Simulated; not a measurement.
# Optical spectrum of YPO4 (I4_1/amd) with electron-hole interaction, part 2 of 2

How strongly are electron and hole bound in YPO4 (I4_1/amd), and what does that do to ε₂?

G0W0 and the Bethe-Salpeter equation on r2SCAN, plane waves, PAW. Known limits of the many-body steps: not at the basis limit; no spin-orbit coupling; bindings not settled in the k mesh.

So far. Step 3 (Excitons and spectrum): The lowest singlet stands at 7.858 eV, 1.206 eV under the least direct gap on its mesh. Step 4 (The same with G0W0 levels in place of the rigid shift): The lowest singlet stands at 7.931 eV, 0.952 eV under the least direct gap on its mesh; the first exciton run gave 7.858 eV and 1.206 eV.

The database entry behind the starting cell differs from later determinations by our own check (impure mineral, about 0.2 % long), so it need not match the best structure at ambient conditions.

### 5. Independent particles on a finer sum, for the continuum

The independent-particle spectrum shows where the oscillator strength lies, before excitons and local fields.

This step: independent-particle optics on r2SCAN, plane waves, PAW; PAW set soft_1.

input.yaml reads:

```yaml
crystal:
  lattice:
    - [-3.44735, 3.44735, 3.0138]
    - [3.44735, -3.44735, 3.0138]
    - [3.44735, 3.44735, -3.0138]
  atoms:
    - { symbol: "Y", position: [0.75, 0.25, 0.5] }
    - { symbol: "Y", position: [0.0, 0.0, 0.0] }
    - { symbol: P, position: [0.5, 0.5, 0.0] }
    - { symbol: P, position: [0.25, 0.75, 0.5] }
    - { symbol: O, position: [0.1661, 0.3408, 0.8253] }
    - { symbol: O, position: [0.0908, 0.7655, 0.6747] }
    - { symbol: O, position: [0.5155, 0.3408, 0.1747] }
    - { symbol: O, position: [0.0908, 0.4161, 0.3253] }
    - { symbol: O, position: [0.5839, 0.9092, 0.6747] }
    - { symbol: O, position: [0.6592, 0.8339, 0.1747] }
    - { symbol: O, position: [0.2345, 0.9092, 0.3253] }
    - { symbol: O, position: [0.6592, 0.4845, 0.8253] }
kpoints:
  mp_grid: { grid: [6, 6, 6] }
hamiltonian:
  xc: r2scan
  pseudopotentials: { kind: paw, paw: { folder: soft_1 } }
scf:
  occupations: { method: fixed }
  n_extra_bands: 53
output:
  optics: { e_range: [0, 15], de: 0.05, sigma: 0.15, scissors: 2.252 }
```

Started as:

```bash
$ dft run input.yaml --threads 24 --pin off --max-ram 110592MiB --backend cuda --events-out ev --progress --plain --runs-dir out --devices 1 --max-vram 157GiB
```

Numbers of over 12 decimals in the logs are rounded to 6 here.

The log of the run:

```text
[...]
GPUs: using 1 of 1 available (devices: 1).
[...]
Crystal: 12 atoms, lattice volume = 143.267 Å³
Basis set: ecut = 500 eV, 3683 PW (Γ), exchange–correlation on 180×180×180 points (64 copies of the dense FFT grid, shifted against one another)
Bands: 93, of which v1, the nominal top of the filled ones, is band 40 counted from 1 (39 counted from 0)
Symmetry: 16 space group operations
[...]
k-points: 30 of 216
[...]
SCF iter   1: F=—  HF=-13808.524858 eV  |F-HF|=—  |Δ(HF+E_count)|=         —  Δρ=9.37e-2  dr2=1.54e1  dr2_τ=1.68e0  ethr=3.10e-3  ⟨swp⟩=4.1  Hψ=10376  notcnv=0  defer=1503
[...]
SCF iter   6: F=—  HF=-13805.349580 eV  |F-HF|=—  |Δ(HF+E_count)|=   1.52e-4  Δρ=9.46e-5  dr2=8.08e-6  dr2_τ=1.42e-6  ethr=4.54e-7  ⟨swp⟩=2.2  Hψ=2269  notcnv=0  defer=1530
[...]
SCF iter   8: F=—  HF=-13805.349726 eV  |F-HF|=—  |Δ(HF+E_count)|=   1.61e-9  Δρ=1.26e-6  dr2=1.32e-9  dr2_τ=3.29e-10  ethr=3.74e-10  ⟨swp⟩=2.5  Hψ=2899  notcnv=0  defer=1522
[...]
SCF iter  10: F=-13805.349726 eV  HF=-13805.349726 eV  |F-HF|=1.82e-12  |Δ(HF+E_count)|=  1.46e-11  Δρ=4.86e-8  dr2=3.02e-12  dr2_τ=4.07e-13  ethr=1.00e-12  ⟨swp⟩=15.5  Hψ=24632  notcnv=0
SCF 1 converged in 10 iterations: F = -13805.349726 eV  dr2 = 3.02e-12
[...]
Optics k sum: 0 of 30 k-points
Optics k sum: 2 of 30 k-points
[...]
Optics k sum: 30 of 30 k-points
[...]
SCF converged after 10 iterations
Free energy (F): -13805.349726 eV
[...]
Internal energy: -13805.349726 eV  (E = F + TS)
E sigma→0 (E₀):  -13805.349726 eV
Fermi energy:    6.336092 eV
[...]
--- Band table (eV; the first three rows and the last of 30) ---
  k-point 0: bands = [... 36 lower, 5.8199, 5.8386, 5.8386, 6.3361, 13.1590, 13.2350, 13.9841, 14.3812, ... 18 higher]
  k-point 1: bands = [... 36 lower, 5.8045, 5.8164, 5.8249, 6.2491, 13.0431, 13.5070, 13.8008, 14.2297, ... 18 higher]
  k-point 2: bands = [... 36 lower, 5.7092, 5.7420, 5.8223, 6.0450, 12.9288, 13.3560, 13.9382, 14.1330, ... 18 higher]
  k-point 29: bands = [... 36 lower, 5.3231, 5.3231, 5.6553, 5.6553, 13.7330, 13.7330, 14.3486, 14.3486, ... 18 higher]
```

Elapsed: 8 s, on 1 × NVIDIA GB200 with 24 threads of Arm Neoverse V2, shared host; peak memory 3.2 GiB; 29 s of CPU time.

This step gave:

```
ε∞ without local fields (xx, yy, zz)                                   : 2.776, 2.776, 3.007
electrons in the f-sum (xx, yy, zz)                                    : 51.15, 51.15, 52.49
bands in the explicit sum (the static value is completed to all bands) : 93
```

The sum gives ε∞ = 2.78 and 3.01 without local fields.

The ε₂ has structure finer than the step of the table below, so its rows give means over 0.5 eV, whole bins alone (the curve runs from 0 to 15 eV). Peaks (eV: height): xx=yy 9.45: 1.84, 10.90: 3.76, 13.05: 3.93, 14.75: 3.11; zz 9.60: 2.56, 11.05: 5.96, 11.95: 6.39.

Independent particles, no local fields, Gaussian width 0.15 eV. Table of ε₂ by photon energy; means over each step:

| photon energy (eV) | xx=yy | zz |
| --- | --- | --- |
| 8.5 | 7.6e-5 | 0 |
| 9.0 | 0.285 | 0.0578 |
| 9.5 | 1.52 | 1.97 |
| 10.0 | 1.48 | 1.80 |
| 10.5 | 2.04 | 2.85 |
| 11.0 | 3.55 | 5.60 |
| 11.5 | 3.40 | 4.31 |
| 12.0 | 2.94 | 5.97 |
| 12.5 | 2.72 | 3.88 |
| 13.0 | 3.74 | 3.72 |
| 13.5 | 3.40 | 3.63 |
| 14.0 | 2.59 | 2.53 |
| 14.5 | 2.66 | 2.05 |

These values hold the rigid shift, lack local fields and rest on their own mesh, so they don't compare with the RPA value of the G0W0 run.

### 6. What came out

* direct gap of the transition levels: 9.064 eV
* lowest singlet exciton: 7.858 eV (not shown settled in the k mesh)
* binding of the lowest state below the direct gap: 1.206 eV (not shown settled in the k mesh)
* first strong exciton (over a fiftieth of the strongest listed): 7.995 eV (not shown settled in the k mesh)
* lowest triplet exciton: 7.711 eV (not shown settled in the k mesh)
* BSE settings: 4×4×4 mesh, bands v17 to c8, scissors 2.252 eV, screening to 150 eV, broadening 0.15 eV
* known limits: not at the basis limit; no spin-orbit coupling

The lowest singlet lies at 7.858 eV, 1.206 eV below the direct gap of 9.064 eV; it is dark (under 2 % of the strongest listed), and the first strong state is at 7.995 eV. The lowest triplet lies 147 meV below the lowest singlet, which need not be its partner. Averaged over the axes and within the window, the tallest peak of ε₂ lies at 10.9 eV without the electron-hole interaction and at 9.4 eV with it (not always the same feature), and its height goes from 3.9 to 4.4; the share of the area under ε₂ that lies below the direct gap goes from 2 % (broadening alone) to 31 %. One cell of this mesh carries a screened Coulomb term of about 0.67 eV (Madelung constant of a cube times e² over ε∞ and the supercell's size, a rough estimate for this lattice), and the binding is 1.8 times that, so this mesh alone does not show it settled. With each level's own G0W0 energy (4×4×4 mesh, bands v6 to c7, G0W0 levels, screening to 150 eV, broadening 0.15 eV) the lowest singlet is at 7.931 eV, bound by 0.952 eV. Its direct gap lies −0.180 eV from the shifted one. A rigid shift treats all transitions alike. In the G0W0 table the openings from the upper filled bands to the empty bands at the same k run from +2.01 to +2.54 eV (median +2.35), where the shift is +2.25 eV, so peaks stand off by such differences. G0W0 puts its least direct gap at 8.908 eV, under the shifted one, so the order, energy and brightness of the lowest states come from the shift. Screening is static and electronic alone, with no phonons, and the spectrum holds only transitions inside the band window. The many-body steps are scalar-relativistic: spin-orbit coupling is not in them.

[Paths, hosts, dates, memory and timing lines, banners, echoed tables and standing remarks are left out of the program output.]

[Logs are printed without paths, hosts, clocks, repeated set-up lines and the standing remarks that a program may print on its own settings, such as how far it seeks lower states.]

[Runs of the session that timed out or met a known fault of the program may be left out.]

[Cells called generated may have been cut or substituted from an entry of the Crystallography Open Database or the Materials Project.]

[Hosts, paths, dates, database ids (printed as entryN), source tags and the programs' standing remarks are cut or masked in the printed files.]
